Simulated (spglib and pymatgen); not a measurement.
```cif
data_Si16Y20
_chemical_formula_sum 'Y20 Si16'
_space_group_name_H-M_alt 'Pnma'
_space_group_IT_number 62
_space_group_name_Hall '-P 2ac 2n'
_cell_length_a 7.45739
_cell_length_b 14.63336
_cell_length_c 7.69075
_cell_angle_alpha 90.000
_cell_angle_beta 90.000
_cell_angle_gamma 90.000
loop_
_atom_site_label
_atom_site_type_symbol
_atom_site_symmetry_multiplicity
_atom_site_Wyckoff_symbol
_atom_site_fract_x
_atom_site_fract_y
_atom_site_fract_z
_atom_site_occupancy
Y1 Y 8 d 0.18695 0.62247 0.32139 1
Y2 Y 8 d 0.46742 0.09841 0.31669 1
Y3 Y 4 c 0.14241 0.25000 0.48829 1
Si1 Si 8 d 0.14098 0.04112 0.52627 1
Si2 Si 4 c 0.01548 0.25000 0.89638 1
Si3 Si 4 c 0.25921 0.25000 0.12625 1
```

Q: How many optical modes are there at Γ, of which symmetry, and which show in IR and Raman spectra?

A: Point group mmm, 36 atoms in the primitive cell, 108 modes. Γ = 15Ag + 12B1g + 15B2g + 12B3g + 12Au + 15B1u + 12B2u + 15B3u. Acoustic: B1u + B2u + B3u. IR active: 14B1u + 11B2u + 14B3u. Raman active: 15Ag + 12B1g + 15B2g + 12B3g. Silent: 12Au. (Labels as in phonopy's character tables, standard setting.)

The structure is the DFT-relaxed one (GGA, GGA+U or r2SCAN) of Materials Project entry mp-1199890. Analysis: spglib and pymatgen, 0.01 Å.
